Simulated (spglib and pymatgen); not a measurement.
Consider the following.

```xyz
5
Lattice="3.8517 0.0000 0.0000 -1.9259 3.3357 0.0000 0.0000 0.0000 7.1258" Properties=species:S:1:pos:R:3 pbc="T T T"
Sr     0.0000     0.0000     0.0000
Mn     1.9259     1.1119     2.7632
Mn     0.0000     2.2238     4.3626
P      1.9259     1.1119     5.0304
P      0.0000     2.2238     2.0954
```

Problem. Determine the space group and list the independent atoms.

Solution. Trigonal, point group -3m, Pearson symbol hP5; the primitive cell holds 5 atoms. Sites, in one of the equivalent choices of origin:

Space group P-3m1 (No. 164); a = b = 3.852 Å, c = 7.126 Å, α = β = 90.00°, γ = 120.00°

| atom | site | symmetry | x | y | z |
|---|---|---|---|---|---|
| Sr | 1a | -3m. | 0.0000 | 0.0000 | 0.0000 |
| Mn | 2d | 3m. | 0.6667 | 0.3333 | 0.3878 |
| P | 2d | 3m. | 0.3333 | 0.6667 | 0.2941 |

Structure: Materials Project mp-5589, relaxed with DFT. (spglib and pymatgen; tolerance 0.01 Å.)
